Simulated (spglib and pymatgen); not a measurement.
A powder of Er$_{3}$(Al$_{3}$Os)$_{4}$ is hexagonal.

Simulated powder pattern, Ag Kα, λ = 0.560885 Å (kinematic, ideal powder, no thermal factors, no anomalous dispersion; the 18 strongest lines at most, above 1 %, up to 2θ = 30°):

```json
[
 {"2θ (°)": "5.43", "I/Imax (%)": "14"},
 {"2θ (°)": "8.49", "I/Imax (%)": "30"},
 {"2θ (°)": "9.14", "I/Imax (%)": "22"},
 {"2θ (°)": "10.87", "I/Imax (%)": "100"},
 {"2θ (°)": "13.13", "I/Imax (%)": "14"},
 {"2θ (°)": "13.19", "I/Imax (%)": "13"},
 {"2θ (°)": "13.27", "I/Imax (%)": "26"},
 {"2θ (°)": "13.59", "I/Imax (%)": "25"},
 {"2θ (°)": "14.73", "I/Imax (%)": "59"},
 {"2θ (°)": "16.04", "I/Imax (%)": "19"},
 {"2θ (°)": "16.23", "I/Imax (%)": "15"},
 {"2θ (°)": "18.34", "I/Imax (%)": "23"},
 {"2θ (°)": "20.09", "I/Imax (%)": "36"},
 {"2θ (°)": "21.84", "I/Imax (%)": "9.6"},
 {"2θ (°)": "22.17", "I/Imax (%)": "21"},
 {"2θ (°)": "23.60", "I/Imax (%)": "24"},
 {"2θ (°)": "26.44", "I/Imax (%)": "10"},
 {"2θ (°)": "26.72", "I/Imax (%)": "11"}
]
```

Assign Miller indices and find the cell.

Centring P, a = b = 8.7536 Å, c = 9.4819 Å, α = β = 90.00°, γ = 120.00°. Lines: 5.43° (1 0 -1 1), 8.49° (2 0 -2 0), 9.14° (2 0 -2 1), 10.87° (2 0 -2 2), 13.13° (2 1 -3 2), 13.19° (3 0 -3 1), 13.27° (2 0 -2 3), 13.59° (0004), 14.73° (2 2 -4 0), 16.04° (2 0 -2 4), 16.23° (2 2 -4 2), 18.34° (4 0 -4 2), 20.09° (2 2 -4 4), 21.84° (4 0 -4 4), 22.17° (2 0 -2 6)+(3 3 -6 0), 23.60° (4 2 -6 2), 26.44° (4 2 -6 4), 26.72° (4 0 -4 6)+(5 2 -7 0). The structure behind the pattern has space group P6₃/mmc (No. 194); the lines alone need not fix it.

The structure is the DFT-relaxed one (GGA, GGA+U or r2SCAN) of Materials Project entry mp-1212920. (spglib and pymatgen; tolerance 0.01 Å.)
